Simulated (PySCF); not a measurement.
Al(AsH2)(H)(OMe) (CH6AlAsO), SMILES C[O][AlH][AsH2]. The structure is a stationary point at ωB97X-D3(BJ)/def2-SVP. The structure was generated by enumeration; whether it is a known compound was not checked. Other conformers were not sampled.

Computed equilibrium geometry at ωB97X-D3(BJ)/def2-SVP (PySCF confirms it by a frequency run) as bond lengths and angles (one conformer of several):
Atoms: Al1 As2 H3 H4 H5 O6 C7 H8 H9 H10. Bonds (Å): Al1–As2 2.400, Al1–H5 1.586, Al1–O6 1.699, As2–H3 1.519, As2–H4 1.521, O6–C7 1.398, C7–H8 1.104, C7–H9 1.104, C7–H10 1.107. Bond angles (°): As2–Al1–H5 124.4, As2–Al1–O6 116.5, H5–Al1–O6 119.1, Al1–As2–H3 91.3, Al1–As2–H4 91.4, H3–As2–H4 93.6, Al1–O6–C7 137.6, O6–C7–H8 110.4, O6–C7–H9 110.5, O6–C7–H10 112.6, H8–C7–H9 107.5, H8–C7–H10 107.8, H9–C7–H10 107.8.
Charge 0, spin multiplicity 1.
